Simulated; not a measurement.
# Tl2Cl (built on the sites of a database entry of Ag2F): phonons and vibrational spectra

How does Tl2Cl (built on the sites of a database entry of Ag2F) vibrate, and is this structure a minimum?

Calculated with an electronic-structure code; DFT r2SCAN, scalar-relativistic, plane waves, PAW.

The structure was built from a prototype and need not be the compound's stable phase.

### Step 1. Set-up

It takes space group P-3m1 (No. 164, trigonal). The conventional cell has a = 3.083 Å, b = 3.083 Å, c = 5.889 Å, α = 90.00°, β = 90.00°, γ = 120.00°. Nearest to Tl lie 3 Cl at 2.53 Å. Nearest to Cl lie 6 Tl at 2.53 Å. Farther neighbours and most contacts between anions are not listed.

### Step 2. Coarse relaxation

The start is far from rest, so a relaxation with loose tolerances brings it close first.

Contents of input.yaml:

```yaml
crystal:
  lattice:
    - [3.08282, 0.0, 0.0]
    - [-1.54141, 2.6698, 0.0]
    - [0.0, 0.0, 5.88948]
  atoms:
    - { symbol: Tl, position: [0.6666666667, 0.3333333333, 0.3049] }
    - { symbol: Tl, position: [0.3333333333, 0.6666666667, 0.6951] }
    - { symbol: Cl, position: [0.0, 0.0, 0.0] }
kpoints:
  mp_grid: { grid: [9, 9, 4] }
hamiltonian:
  xc: r2scan
scf:
  occupations: { method: gaussian, width: 0.1 }
output:
  forces: true
  stress: true
  eigenvalues: true
relax:
  adjacent_minimum: "off"
  f_tol: 0.05
  max_steps: 80
  cell: { stress_tol: 0.5 }
```

Launch:

```bash
> dft run input.yaml --threads 8 --pin off --max-ram 14336MiB --backend cpu --events-out ev --progress --plain --runs-dir out
```

Numbers of over 12 decimals in the logs are rounded to 6 here.

Output:

```text
The last accepted step is kept in <dir> (removed where the run ends without a failure and the disk answers)
Engine: dft, aarch64-unknown-linux-gnu
Pseudopotentials: kind: paw
Pseudopotential: Tl, paw, valence charge 13, recommended cutoff 500 eV (meta_gga), Tl.paw
Pseudopotential: Cl, paw, valence charge 7, recommended cutoff 500 eV (meta_gga), Cl.paw
Functional definition: r2SCAN
[...]
F+E_penalty+E_count = -24002.50827645 eV   max|allowed force component| = 1.241e-2 eV/Å   (the final SCF, on the basis selected at the relaxed cell)
  cell:  # Å, volume = 87.8512 Å³
    - [3.690980, 0, 1.8242594911514197e-16]
    - [-1.845490, 3.196483, -9.121297455757099e-17]
    - [3.485101518678859e-16, 0, 7.446179]
  atoms:
    - { symbol: Tl, position: [0.666667, 0.333333, 0.302339] }
    - { symbol: Tl, position: [0.333333, 0.666667, 0.697661] }
    - { symbol: Cl, position: [0, 0, 0] }
[key lines of the parts left out:]
SCF converged after 3 iterations
Free energy (F): -24002.508276 eV
Fermi energy:    8.068783 eV
P = ⅓ Tr σ = 0.0480 GPa (0.480 kbar)
```

Run time: 20 s. Hardware: 8 threads of Arm Neoverse N1, shared host; peak memory 0.67 GiB; 2.3 min of CPU time.

This run has no spin polarisation although its electron count is odd.

The steps of the relaxation:

| step | energy less that of the first step (eV) | largest force component (eV/Å) | pressure (GPa) | volume (Å³) |
| --- | --- | --- | --- | --- |
| 1 | 0.0000 | 2.4982 | 79.88 | 48.47 |
| 2 | -2.4800 | 1.0290 | 46.75 | 54.43 |
| 3 | -3.9544 | 0.3735 | 26.77 | 60.71 |
| 4 | -4.8195 | 0.0632 | 14.52 | 67.33 |
| 5 | -5.3046 | 0.0234 | 6.52 | 74.77 |
| 6 | -5.5013 | 0.0305 | 1.34 | 83.12 |
| 7 | -5.5162 | 0.0306 | 0.02 | 86.83 |
| 8* | -5.5351 | 0.0273 | 0.45 | 86.83 |
| 9 | -5.5370 | 0.0123 | 0.05 | 87.85 |
| 10* | -5.5371 | 0.0124 | 0.05 | 87.85 |

Relaxation steps marked * repeat the geometry before them on a plane-wave basis chosen anew for their cell, so energy and pressure can jump there.

Forces are held to the 12 operations that the run works with; a distortion that breaks them can't arise in this run.

| cell as run | before | after | change |
| --- | --- | --- | --- |
| a (Å) | 3.083 | 3.691 | +19.7 % |
| b (Å) | 3.083 | 3.691 | +19.7 % |
| c (Å) | 5.889 | 7.446 | +26.4 % |
| volume (Å³/atom) | 16.16 | 29.28 | +81.2 % |

The atoms that moved most (Å, as changes of fractional coordinates times the final cell):

| atom | dx | dy | dz | length |
| --- | --- | --- | --- | --- |
| Tl1 | 0.000 | 0.000 | -0.019 | 0.019 |
| Tl2 | 0.000 | 0.000 | 0.019 | 0.019 |

The relaxed structure:

```
Tl Cl
1.0
     3.69098    0.00000    0.00000
    -1.84549    3.19648    0.00000
     0.00000    0.00000    7.44618
Tl Cl
2 1
Direct
  0.66667 0.33333 0.30234
  0.33333 0.66667 0.69766
  0.00000 0.00000 0.00000
```

This step gave:

```
pressure          : 0.04804 GPa
volume per atom   : 29.28 Å³
gap on the k-mesh : 0 eV
```

In this step the volume went from 16.16 to 29.28 Å³/atom.

### Step 3. Bringing the structure to rest

The cell and atoms are relaxed, since residual forces and stress would shift the frequencies.

input.yaml, the sections that differ from step 2:

```yaml
crystal:
  lattice:
    - [3.6909802792, 0.0, 0.0]
    - [-1.8454901396, 3.1964826866, 0.0]
    - [0.0, 0.0, 7.4461787331]
  atoms:
    - { symbol: Tl, position: [0.6666666667, 0.3333333333, 0.3023388126] }
    - { symbol: Tl, position: [0.3333333333, 0.6666666667, 0.6976611874] }
    - { symbol: Cl, position: [0.0, 0.0, 0.0] }
kpoints:
  mp_grid: { grid: [15, 15, 6] }
relax:
  adjacent_minimum: "off"
  f_tol: 0.005
  max_steps: 80
  cell: { stress_tol: 0.05 }
# hamiltonian, scf, output: as in step 2
```

Output:

```text
[...]
Crystal: 3 atoms, lattice volume = 87.851 Å³
Basis set: ecut = 500 eV, 2247 PW (Γ), exchange–correlation on 108×108×240 points (64 copies of the dense FFT grid, shifted against one another)
Bands: 21, of which v1, the nominal top of the filled ones, is band 17 counted from 1 (16 counted from 0)
Symmetry: 12 space group operations
[...]
k-points: 146 of 1350
[...]
k-point 145: bands = [... 13 lower, 3.2377, 3.8539, 3.8539, 8.5997, 8.8716, 8.8716, 9.5834, 11.9120]
--- Relaxed structure (2 steps of the walk, 2 accepted, 1 SCFs on fresh bases) ---
[...]
cell:  # Å, volume = 88.0022 Å³
    - [3.694448, 0.0, 0.0]
    - [-1.847224, 3.199486, 0]
    - [0.0, 0, 7.444979]
  atoms:
    - { symbol: Tl, position: [0.666667, 0.333333, 0.301948] }
    - { symbol: Tl, position: [0.333333, 0.666667, 0.698052] }
    - { symbol: Cl, position: [0, 0, 0] }
[key lines of the parts left out:]
SCF converged after 5 iterations
Free energy (F): -24002.505915 eV
Fermi energy:    8.042954 eV
P = ⅓ Tr σ = 0.0349 GPa (0.349 kbar)
```

Wall time 23 s (8 threads); peak memory 0.82 GiB; 3 min of CPU time.

Little changed from the start: no atom moved by 0.005 Å and no cell edge by 0.1 %.

Numbers from this step:

```
pressure        : 0.03489 GPa
volume per atom : 29.33 Å³
```

In this step the volume went from 29.28 to 29.33 Å³/atom.

### Step 4. Tight relaxation

Phonons need a cell at rest on their own settings, so the relaxation is repeated with tight tolerances on forces and stress, using the mesh and the filling of the phonon run that follows.

input.yaml, the sections that differ from step 3:

```yaml
crystal:
  lattice:
    - [3.6944483641, 0.0, 0.0]
    - [-1.8472241821, 3.1994861363, 0.0]
    - [0.0, 0.0, 7.4449794022]
  atoms:
    - { symbol: Tl, position: [0.6666666667, 0.3333333333, 0.3019477968] }
    - { symbol: Tl, position: [0.3333333333, 0.6666666667, 0.6980522032] }
    - { symbol: Cl, position: [0.0, 0.0, 0.0] }
scf:
  occupations: { method: methfessel_paxton, width: 0.2 }
relax:
  adjacent_minimum: "off"
  f_tol: 0.001
  max_steps: 60
  cell: { stress_tol: 0.01 }
# kpoints, hamiltonian, output: as in step 3
```

Output:

```text
[...]
Crystal: 3 atoms, lattice volume = 88.002 Å³
Basis set: ecut = 500 eV, 2247 PW (Γ), exchange–correlation on 108×108×240 points (64 copies of the dense FFT grid, shifted against one another)
Bands: 21, of which v1, the nominal top of the filled ones, is band 17 counted from 1 (16 counted from 0)
Symmetry: 12 space group operations
[...]
k-points: 146 of 1350
[...]
--- Relaxed structure (5 steps of the walk, 5 accepted, 1 SCFs on fresh bases) ---
[...]
cell:  # Å, volume = 88.1221 Å³
    - [3.698579, 2.889979637900201e-11, 0]
    - [-1.849290, 3.203063, 0]
    - [0, 0, 7.438487]
  atoms:
    - { symbol: Tl, position: [0.666667, 0.333333, 0.302116] }
    - { symbol: Tl, position: [0.333333, 0.666667, 0.697884] }
    - { symbol: Cl, position: [0, 0, 0] }
[key lines of the parts left out:]
SCF converged after 6 iterations
Free energy (F): -24002.503110 eV
Fermi energy:    8.024548 eV
P = ⅓ Tr σ = -0.0001 GPa (-0.001 kbar)
```

The job ended after 45 s (8 threads; peak memory 0.83 GiB).

Step by step:

| step | energy less that of the first step (eV) | largest force component (eV/Å) | pressure (GPa) | volume (Å³) |
| --- | --- | --- | --- | --- |
| 1 | 0.0000 | 0.0027 | 0.03 | 88.00 |
| 2 | 0.0000 | 0.0005 | 0.01 | 88.07 |
| 3 | 0.0000 | 0.0003 | 0.00 | 88.13 |
| 4 | 0.0000 | 0.0012 | 0.00 | 88.11 |
| 5 | 0.0000 | 0.0000 | 0.00 | 88.12 |
| 6* | 0.0000 | 0.0000 | 0.00 | 88.12 |

Relaxation steps marked * repeat the geometry before them on a plane-wave basis chosen anew for their cell, so energy and pressure can jump there.

The run keeps the 12 symmetry operations that it works with, so distortions that break them were not tested.

| conventional cell, symmetrised | before | after | change |
| --- | --- | --- | --- |
| a (Å) | 3.694 | 3.699 | +0.1 % |
| b (Å) | 3.694 | 3.699 | +0.1 % |
| c (Å) | 7.445 | 7.438 | -0.1 % |
| volume (Å³/atom) | 29.33 | 29.37 | +0.1 % |

The relaxed structure:

```cif
data_structure
_symmetry_space_group_name_H-M 'P 1'
_symmetry_Int_Tables_number 1
_cell_length_a 3.6986
_cell_length_b 3.6986
_cell_length_c 7.4385
_cell_angle_alpha 90.000
_cell_angle_beta 90.000
_cell_angle_gamma 120.000
_cell_volume 88.12
loop_
_atom_site_label
_atom_site_type_symbol
_atom_site_fract_x
_atom_site_fract_y
_atom_site_fract_z
_atom_site_occupancy
Tl1 Tl 0.66667 0.33333 0.30212 1
Tl2 Tl 0.33333 0.66667 0.69788 1
Cl3 Cl 0.00000 0.00000 0.00000 1
```

This step gave:

```yaml
pressure: -7.15e-5 GPa
volume_per_atom: 29.37 Å³
```

The largest force component left is 0.039 meV/Å and the pressure is 0.000 GPa, within the tolerances set. The cell now holds 29.37 Å³/atom.

### Step 5. Zone-centre response

The zone centre comes first: it holds the modes that light can see, as far as symmetry allows. No field response is asked, since the mesh shows no gap.

input.yaml, the sections that differ from step 4:

```yaml
crystal:
  lattice:
    - [3.6985790965, 0.0, 0.0]
    - [-1.8492895483, 3.2030634555, 0.0]
    - [0.0, 0.0, 7.4384866176]
  atoms:
    - { symbol: Tl, position: [0.6666666667, 0.3333333333, 0.3021164762] }
    - { symbol: Tl, position: [0.3333333333, 0.6666666667, 0.6978835238] }
    - { symbol: Cl, position: [0.0, 0.0, 0.0] }
output:
  eigenvalues: true
phonons:
  method: dfpt
# kpoints, hamiltonian, scf: as in step 4
# relax: removed
```

Output:

```text
[...]
Crystal: 3 atoms, lattice volume = 88.122 Å³
Basis set: ecut = 500 eV, 2259 PW (Γ), exchange–correlation on 135×135×300 points (125 copies of the dense FFT grid, shifted against one another)
Bands: 21, of which v1, the nominal top of the filled ones, is band 17 counted from 1 (16 counted from 0)
Symmetry: 12 space group operations
k-points: 368 of 1350 (irreducible under 2 space group operations, time reversal used)
[...]
SCF iter   1: F=—  HF=-24002.519248 eV  |F-HF|=—  |Δ(HF+E_count)|=         —  Δρ=8.26e-3  dr2=7.28e-2  dr2_τ=1.11e-2  ethr=1.77e-3  ⟨swp⟩=5.2  Hψ=35998  notcnv=0
[...]
SCF iter  12: F=-24002.503110 eV  HF=-24002.503110 eV  |F-HF|=3.64e-12  |Δ(HF+E_count)|=  2.18e-11  S|Δr|=    0.00e0  Δρ=3.06e-8  dr2=8.99e-13  dr2_τ=6.78e-14  ethr=1.00e-12  ⟨swp⟩=6.2  Hψ=33108  notcnv=0
the search or the solves at the SCF's close seem to have found levels that the self-consistency loop had missed (the run counts 2). By its estimate they hold under 1e-12 electrons; where the run keeps them, the occupations were computed again with them
SCF 1 converged in 12 iterations: F = -24002.503110 eV  dr2 = 8.99e-13
[...]
DFPT response loops at Γ: preconditioner auto → Kerker (q_TF=auto, 2.316 Å⁻¹) (partly filled bands, converged f_vac=0.000); β = 1.00, the filter's whole step (`scf.mixing.beta` (0.50) is not read by the response loops under this deck's `scf.mixing.preconditioner`; to damp them name `kerker` or `kerker_dos`, under which they read `scf.mixing.beta`, and type it under 1.00, their step now; both keys bind the ground state too); Broyden in place of MSR1
SCF converged after 12 iterations
[...]
Free energy (F): -24002.503110 eV
[...]
Internal energy: -24002.501540 eV  (E = F + TS)
E sigma→0 (E₀):  -24002.502718 eV
Entropy (-TS):   -0.001569 eV (-0.523 meV/atom)
Fermi energy:    8.024548 eV
[...]
--- Band table (eV; the first three rows and the last of 368) ---
  k-point 0: bands = [... 13 lower, 4.7533, 4.7533, 5.1537, 8.0723, 14.3354, 14.3354, 14.6350, 14.7083]
  k-point 1: bands = [... 13 lower, 4.6796, 4.7522, 4.7522, 8.5954, 13.6304, 14.4199, 14.4199, 15.5623]
  k-point 2: bands = [... 13 lower, 3.8175, 4.7501, 4.7501, 9.6126, 12.5494, 14.6632, 14.6632, 15.4691]
  k-point 367: bands = [... 13 lower, 3.5807, 3.7091, 4.6828, 7.7752, 9.0073, 9.8931, 11.2682, 12.0155]
--- Phonons (Γ-DFPT): 4 representative perturbations + reference, on 368 of 1350 k-points (Σ response iterations 32) ---
  k mesh reduced under 2 symmetry operations, with k and −k counted as one. Each operation leaves every solved perturbation unchanged. A smaller set is not considered because the functional reads the kinetic-energy density
  ASR residual: 1.042e-4 → 0.000e0 eV/Å²; symmetrization residual: 2.181e-5 eV/Å²
  ASR residual per site (eV/Å²): 2.48e-5 2.48e-5 1.04e-4
  Γ frequencies (cm⁻¹): 0.00 0.00 0.00 22.37 22.37 63.84 63.84 76.31 100.53
  non-analytic LO–TO correction: not included (Born effective charges unavailable; polar crystals: no LO–TO splitting at Γ)
```

The job ended after 6.4 min (8 threads; peak memory 3.6 GiB).

Reading the cycles: dr2 is the Hartree energy of the density residual (eV), the measure of convergence; HF is the Harris–Foulkes estimate of the energy, which meets the free energy F at convergence.

This step gave:

| Item | Value |
| --- | --- |
| sum-rule residual before enforcement | 1.04e-4 eV/Å² |
| point group | -3m |
| highest optical mode at the zone centre (no LO-TO term) | 100.5 cm⁻¹ |
| lowest optical zone-centre mode | 22.37 cm⁻¹ |

Patterns of degenerate modes are one choice out of their space. The modes at Γ (shares of kinetic energy by element, %):

| mode | frequency (cm⁻¹) | symmetry | Tl % | Cl % |
| --- | --- | --- | --- | --- |
| 1 | 0.0 | acoustic | 92 | 8 |
| 2 | 0.0 | acoustic | 92 | 8 |
| 3 | 0.0 | acoustic | 92 | 8 |
| 4 | 22.4 | Eg | 100 | 0 |
| 5 | 22.4 | Eg | 100 | 0 |
| 6 | 63.8 | Eu | 8 | 92 |
| 7 | 63.8 | Eu | 8 | 92 |
| 8 | 76.3 | A1g | 100 | 0 |
| 9 | 100.5 | A2u | 8 | 92 |

Displacements in mode 4 (22.4 cm⁻¹), the largest set to 1:
```
Tl1  0.08 -1.00  0.00
Tl2 -0.08  1.00  0.00
Cl3  0.00  0.00  0.00
```

Displacements in mode 6 (63.8 cm⁻¹), the largest set to 1:
```
Tl1  0.00 -0.09  0.00
Tl2  0.00 -0.09  0.00
Cl3  0.00  1.00  0.00
```

Before it was imposed, the acoustic sum rule was missed by 1.0e-4 eV/Å². Small misses are needed for a sound result but don't prove that mesh and cutoff are converged. The lowest optical mode is real, 22.4 cm⁻¹.

[end of part 1 of 2]

[Logs are printed without paths, hosts, clocks, repeated set-up lines and the standing remarks that a program may print on its own settings, such as how far it seeks lower states.]

[Hosts, paths, dates, database ids (printed as entryN), source tags and the programs' standing remarks are cut or masked in the printed files.]
